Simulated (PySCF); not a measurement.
Gas-phase reaction: 2 AlH + AlClF₂ + 4 F = AlH₂Cl + Al₂F₆

Energies from PySCF (xtb for GFN2), thermal terms from the rigid-rotor harmonic-oscillator model, ideal gas at 1 bar. † marks an energy on the PBE0/def2-TZVP geometry and frequencies; other levels use their own. MP2 freezes the core. Open shells (unrestricted): F (multiplicity 2); the rest are closed-shell singlets. GFN2 has no spin-polarisation term. Spin-orbit splitting is ignored; it lowers the true energy and changes the entropy of F. AlH₂Cl: computed as isolated molecules; such fragments, hydroxides, amides, oligomers or adducts are transient or little studied in the gas. MP2 isn't extrapolated to the basis-set limit.

r2SCAN/def2-TZVP† gives ΔH°(298 K) = -2565 kJ.

Question: What do GFN2-xTB, MP2/def2-TZVPP†, PBE0/def2-SVP† give?

Answer: GFN2-xTB: -2630 kJ; MP2/def2-TZVPP†: -2641 kJ; PBE0/def2-SVP†: -2489 kJ. For scale, ΔH°(298 K) is -2565 kJ at this level, -2508 kJ at ωB97M-V/def2-TZVP†, and runs from -2867 to -1987 kJ over the 19 levels computed.
